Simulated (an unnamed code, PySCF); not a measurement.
Species: C$_{4}$H$_{5}$FO (charge 0, singlet). 
Geometry from a B3LYP-D3(BJ)/def2-TZVP (unnamed code) optimisation:
```
C
C 1 1.3194
F 1 1.3372 2 127.76
H 2 1.0784 1 127.20 3 0.00
C 1 1.4945 2 112.67 4 -180.00
H 5 1.0970 1 112.10 2 -119.16
H 5 1.0970 6 108.01 1 123.99
O 5 1.4224 6 110.58 7 121.13
C 8 1.4397 5 110.58 6 120.21
H 9 1.0961 8 109.05 5 -121.26
H 9 1.0961 10 107.80 8 118.26
```
Charge 0, spin multiplicity 1.

Dipole moments at this geometry, in debye (magnitudes).

| level | program | dipole (D) |
|---|---|---|
| HF/def2-TZVPD | PySCF | 1.04 |
| SVWN5/def2-TZVPD | unnamed code | 0.89 |
| BLYP/def2-TZVPD | unnamed code | 0.89 |
| revPBE/def2-TZVPD | unnamed code | 0.85 |
| r2SCAN/def2-TZVPD | PySCF | 0.87 |
| PBE0/def2-TZVPD | unnamed code | 0.92 |
| TPSSh/def2-TZVPD | PySCF | 0.91 |
| r2SCAN0/def2-TZVPD | unnamed code | 0.92 |
| M06-2X/def2-TZVPD | PySCF | 0.96 |
| HSE06/def2-TZVPD | unnamed code | 0.91 |
| CAM-B3LYP/def2-TZVPD | unnamed code | 0.97 |
| LC-wPBE/def2-TZVPD | unnamed code | 0.96 |
| wB97X-V/def2-TZVPD | unnamed code | 0.94 |
| CCSD(T)/aug-cc-pVDZ | unnamed code | 0.97 |
